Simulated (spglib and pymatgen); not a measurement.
# La(SiOs)2 in I4/mmm

Space group I4/mmm (No. 139); a = 4.233 Å, b = 4.233 Å, c = 10.021 Å, α = 90.00°, β = 90.00°, γ = 90.00°

```json
[
 {"atom": "La", "site": "2a", "symmetry": "4/mmm", "x": "0.0000", "y": "0.0000", "z": "0.0000"},
 {"atom": "Si", "site": "4e", "symmetry": "4mm", "x": "0.0000", "y": "0.0000", "z": "0.3616"},
 {"atom": "Os", "site": "4d", "symmetry": "-4m2", "x": "0.0000", "y": "0.5000", "z": "0.2500"}
]
```

Q: Do the factor-group analysis of the Γ-point phonons.

A: Point group 4/mmm, 5 atoms in the primitive cell, 15 modes. Γ = A1g + B1g + 2Eg + 3A2u + 3Eu. Acoustic: A2u + Eu. IR active: 2A2u + 2Eu. Raman active: A1g + B1g + 2Eg. Silent: none. (Labels as in phonopy's character tables, standard setting.)

Q: State what symmetry allows for the dielectric, piezoelectric and elastic tensors.

A: 
* **Point group**: 4/mmm
* **Centre of inversion**: yes
* **Chiral (Sohncke) group**: no
* **Spontaneous polarisation**: forbidden
* **Dielectric tensor**: 2 independent; non-zero ε11, ε22, ε33
* **Piezoelectric tensor**: all zero
* **Elastic tensor**: 6 independent; non-zero C11, C12, C13, C22, C23, C33, C44, C55, C66

(Cartesian frame: a along x, b in the xy plane; Voigt indices.)

The structure is the DFT-relaxed one (GGA, GGA+U or r2SCAN) of Materials Project entry mp-567203. By spglib and pymatgen, symprec 0.01 Å.
